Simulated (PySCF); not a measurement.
Gas-phase reaction: 2 ethylsilane = 2 SiH₃ + C₄H₆ (butadiene) + 2 H₂

Energies from PySCF (xtb for GFN2), thermal terms from the rigid-rotor harmonic-oscillator model, ideal gas at 1 bar. † marks an energy on the PBE0/def2-TZVP geometry and frequencies; other levels use their own. CCSD(T) freezes the core. Open shells (unrestricted): SiH₃ (multiplicity 2); the rest are closed-shell singlets. GFN2 has no spin-polarisation term. CCSD(T) isn't extrapolated to the basis-set limit; its ΔH°(298 K) is 557.7 kJ in def2-SVP and 569.1 kJ in def2-TZVPP. The harmonic model lacks anharmonicity and excited electronic states, which grow with temperature; levels with a mode under 35 cm⁻¹ are left out. Internal rotation in ethylsilane, C₄H₆ (butadiene) is treated as a harmonic vibration of one conformer, which makes the entropy rough.

ΔH° and ΔS° at 298 K: BLYP/def2-TZVP† 485 kJ, 375 J/K; CCSD(T)/def2-TZVPP† 569 kJ, 375 J/K; GFN2-xTB 619 kJ, 380 J/K; HF/def2-TZVP† 481 kJ, 375 J/K; PBE0/def2-QZVP† 582 kJ, 375 J/K.

Q: With the heat capacities included, give log10 K (1 bar) at 600, 800, 1400, 1800, 2000 K from BLYP/def2-TZVP†, CCSD(T)/def2-TZVPP†, GFN2-xTB, HF/def2-TZVP†, PBE0/def2-QZVP†.

A: 
```tsv
T (K)	BLYP/def2-TZVP†	CCSD(T)/def2-TZVPP†	GFN2-xTB	HF/def2-TZVP†	PBE0/def2-QZVP†
600	-22.3	-29.6	-33.7	-22.0	-30.8
800	-11.6	-17.1	-20.0	-11.4	-18.0
1400	2.1	-1.1	-2.6	2.2	-1.6
1800	6.0	3.5	2.5	6.1	3.2
2000	7.3	5.1	4.2	7.4	4.8
```
